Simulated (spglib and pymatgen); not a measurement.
# Cs2CuBr4: a form to analyse

The cell below is in an arbitrary setting: basis, origin, orientation and order of atoms are not standard.

```
CELL_PARAMETERS angstrom
     10.35298     6.28022    -4.59616
     11.81252     0.21967    -9.58966
      3.00817    16.81212    -6.74969
ATOMIC_POSITIONS crystal
  Br 0.90159 0.26746 0.34434
  Br 0.45334 0.14024 0.98372
  Br 0.66638 0.64024 0.48372
  Br 0.52275 0.95688 0.53376
  Br 0.00558 0.61498 0.19186
  Br 0.09882 0.08410 0.89438
  Br 0.75962 0.10936 0.18624
  Br 0.13318 0.17344 0.48372
  Br 0.31186 0.58410 0.39438
  Br 0.92014 0.67344 0.98372
  Br 0.24245 0.76746 0.84434
  Br 0.74838 0.11498 0.69186
  Br 0.86361 0.45688 0.03376
  Br 0.63202 0.55090 0.89438
  Br 0.01682 0.60936 0.68624
  Br 0.84506 0.05090 0.39438
  Cs 0.31380 0.60479 0.68167
  Cs 0.77572 0.23810 0.81498
  Cs 0.45140 0.11955 0.69643
  Cs 0.48576 0.73810 0.31498
  Cs 0.98948 0.48624 0.56312
  Cs 0.27944 0.98624 0.06312
  Cs 0.48092 0.10479 0.18167
  Cs 0.28428 0.61955 0.19643
  Cu 0.25247 0.34298 0.91986
  Cu 0.17571 0.88136 0.95824
  Cu 0.58949 0.84298 0.41986
  Cu 0.51273 0.38136 0.45824
```

Reduce this cell to its standard setting and name the space group.

Orthorhombic, point group mmm, Pearson symbol oP28; the primitive cell holds 28 atoms. Sites, in one of the equivalent choices of origin:

Space group Pnma (No. 62); a = 10.282 Å, b = 7.987 Å, c = 12.952 Å, α = β = γ = 90.00°

```tsv
atom	site	symmetry	x	y	z
Cs	4c	.m.	0.1259	0.2500	0.8950
Cs	4c	.m.	0.0074	0.2500	0.3336
Cu	4c	.m.	0.2308	0.2500	0.5815
Br	4c	.m.	0.0028	0.2500	0.6214
Br	4c	.m.	0.3447	0.2500	0.4204
Br	8d	1	0.2053	0.0166	0.1435
```

Coordinates from mp-1192723 of the Materials Project (computed, not measured). By spglib and pymatgen, symprec 0.01 Å.
